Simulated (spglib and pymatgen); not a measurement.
Hf₂Sb₂Pb₄O₁₃ in Imm2

Space group Imm2 (No. 44); a = 7.595 Å, b = 7.624 Å, c = 10.755 Å, α = 90.00°, β = 90.00°, γ = 90.00°

```csv
atom,site,symmetry,x,y,z
Hf,4d,m..,0.0000,0.2508,0.0004
Sb,4c,.m.,0.2494,0.5000,0.2498
Pb,4d,m..,0.5000,0.2492,0.0001
Pb,4c,.m.,0.2495,0.0000,0.2494
O,2a,mm2,0.0000,0.0000,0.0774
O,2a,mm2,0.0000,0.0000,0.6799
O,8e,1,0.2974,0.3092,0.3731
O,2b,mm2,0.5000,0.0000,0.4258
O,2b,mm2,0.0000,0.5000,0.3181
O,8e,1,0.2001,0.3116,0.1262
O,2a,mm2,0.0000,0.0000,0.3773
```

Task: How many optical modes are there at Γ, of which symmetry, and which show in IR and Raman spectra?

Result: Point group mm2, 21 atoms in the primitive cell, 63 modes. Γ = 19A1 + 10A2 + 17B1 + 17B2. Acoustic: A1 + B1 + B2. IR active: 18A1 + 16B1 + 16B2. Raman active: 18A1 + 10A2 + 16B1 + 16B2. Silent: none. (Labels as in phonopy's character tables, standard setting.)

Coordinates from mp-1224490 of the Materials Project (computed, not measured). By spglib and pymatgen, symprec 0.01 Å.
